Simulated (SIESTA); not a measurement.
A self-consistent single point of KCl (I4mm, 2 atoms in the cell) with SIESTA.

Method: GGA PBE, numerical atomic orbitals DZP, PseudoDojo PBE standard norm-conserving potentials (rewritten from UPF to PSML) in SIESTA 5.4.2.

The change in words: 1 x 1 x 1 supercell, one Cl atom moved by 0.02 angstrom along z. Reference geometry:
```xyz
2
Lattice="0.0000 3.1356 3.1356 3.1356 0.0000 3.1356 3.1356 3.1356 0.0000" Properties=species:S:1:pos:R:3 pbc="T T T"
K      0.0000     0.0000     0.0000
Cl     3.1356     3.1356     3.1356
```

Reference input (self-consistent single point, DFT, GGA PBE, numerical atomic orbitals DZP, PseudoDojo PBE standard norm-conserving potentials (rewritten from UPF to PSML)): XC.functional = GGA; XC.authors = PBE; potentials = PseudoDojo PBE standard; PAO.BasisSize = DZP; PAO.EnergyShift = 0.005 Ry; MeshCutoff = 350 Ry; kgrid.MonkhorstPack = 7 7 7; OccupationFunction = FD; ElectronicTemperature = 232.09 K; MaxSCFIterations = 150; SCF.Mixer.Method = Pulay; SCF.Mixer.Weight = 0.1. This run's input differs from it in these lines:

```diff
@@ -19,3 +19,3 @@
      0.000000000    0.000000000    0.000000000  1
-     0.500000000    0.500000000    0.500000000  2
+     0.503189000    0.503189000    0.496811000  2
 %endblock AtomicCoordinatesAndAtomicSpecies
```

Log, with long lists cut:

```
        iscf     Eharris(eV)        E_KS(eV)     FreeEng(eV)     dDmax    Ef(eV) dHmax(eV)
   scf:    1    -1267.589852    -1267.048654    -1267.048654  0.561911 -5.636506  2.563645
   scf:    2    -1267.202656    -1267.127714    -1267.127714  0.035167 -5.836768  2.048702
   scf:    3    -1267.344645    -1267.274293    -1267.274293  0.149153 -3.523947  0.338183
   scf:    4    -1267.259709    -1267.270388    -1267.270388  0.045130 -3.833528  0.487484
   scf:    5    -1267.281140    -1267.276491    -1267.276491  0.017458 -3.819234  0.180643
   [... 2 lines left out ...]
   scf:    8    -1267.277436    -1267.277435    -1267.277435  0.000713 -3.773110  0.001120
   scf:    9    -1267.277435    -1267.277435    -1267.277435  0.000276 -3.774274  0.001804
   scf:   10    -1267.277435    -1267.277435    -1267.277435  0.000160 -3.774084  0.000003
   scf:   11    -1267.277435    -1267.277435    -1267.277435  0.000000 -3.774085  0.000000
SCF Convergence by DM+H criterion
max |DM_out - DM_in|         :     0.0000002937
max |H_out - H_in|      (eV) :     0.0000001840
SCF cycle converged after 11 iterations

Using DM_out to compute the final energy and forces

siesta: E_KS(eV) =            -1267.2774

siesta: E_KS - E_eggbox =     -1267.2774

siesta: Atomic forces (eV/Ang):
     1   -0.000000   -0.000000    0.037073
     2    0.000000    0.000000   -0.036840
   Tot   -0.000000   -0.000000    0.000233
   Max    0.037073
   Res    0.021337    sqrt( Sum f_i^2 / 3N )
   Max    0.037073    constrained

Stress tensor Voigt[x,y,z,yz,xz,xy] (kbar):      -17.82      -17.82      -17.84       -0.01       -0.01       -0.01
(Free)E + p*V (eV/cell)    -1266.5915
Target enthalpy (eV/cell)    -1267.2774

siesta: Program's energy decomposition (eV):
siesta: FreeEng =     -1267.277435

   [... lines left out ...]
siesta:    -0.011120   -0.000003   -0.000003
siesta:    -0.000003   -0.011120   -0.000003
siesta:    -0.000003   -0.000003   -0.011136

siesta: Cell volume =         61.656294 Ang**3

siesta: Pressure (static):
siesta:                Solid            Molecule  Units
siesta:           0.00012117          0.00012804  Ry/Bohr**3
siesta:           0.01112552          0.01175600  eV/Ang**3
siesta:          17.82505391         18.83518892  kBar
```

The run converged in 11 iterations. Against the reference run the free energy is nearly the same (within 1 meV/atom), the pressure stays at 1.78 GPa, the largest force goes from 0.000 to 0.037 eV/Å and the gap on the mesh stays at 5.144 eV.

The starting cell has typed, rounded lattice constants, without a prior relaxation at this level. Its lattice was rescaled by up to half a per cent. For this run, on top of that: 1 x 1 x 1 supercell, one Cl atom moved by 0.02 angstrom along z. Values carry the incompleteness of an atom-centred basis. The basis of the alkali or alkaline-earth atoms may lack their empty d shell, which can raise the gap.
